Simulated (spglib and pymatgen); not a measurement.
The cell below is in an arbitrary setting: basis, origin, orientation and order of atoms are not standard.

```
Li8TbO6
1.0
   -2.82179     1.62916     5.40033
   -2.82179    -1.62916    10.80066
    0.00000     3.25833    10.80066
Li O Tb
8 6 1
Cartesian
 -1.84071   3.39391  12.03939
 -3.73501   0.31481  15.77588
 -2.63265   1.86574  18.86098
 -4.52697   2.04498  17.43972
 -2.94310   1.84299  13.46065
 -2.01563   0.39307   6.63906
 -2.80757   2.12322   8.06032
 -0.91324   1.94395   9.72400
 -4.57265   1.96764  19.46252
 -1.92582   0.39217   8.66186
 -2.72246   1.86663  16.83817
 -2.76344  -1.21333  11.43784
 -1.88484   3.47214  14.06219
 -2.89741   1.92033  11.43784
 -3.73503   3.57315  20.85051
```

Q: What is the symmetry of this crystal? Give space group, standard cell and sites.

A: Trigonal, point group -3, Pearson symbol hR15; the primitive cell holds 15 atoms. Sites, in one of the equivalent choices of origin:

Space group R-3, hexagonal axes (No. 148); a = 5.644 Å, b = 5.644 Å, c = 16.201 Å, α = 90.00°, β = 90.00°, γ = 120.00°

| atom | site | symmetry | x | y | z |
|---|---|---|---|---|---|
| Li | 6c | 3. | 0.0000 | 0.0000 | 0.3534 |
| Li | 18f | 1 | 0.0160 | 0.3127 | 0.2105 |
| Tb | 3a | -3. | 0.0000 | 0.0000 | 0.0000 |
| O | 18f | 1 | 0.0158 | 0.3285 | 0.0857 |

The structure is the DFT-relaxed one (GGA, GGA+U or r2SCAN) of Materials Project entry mp-8425. (spglib and pymatgen; tolerance 0.01 Å.)
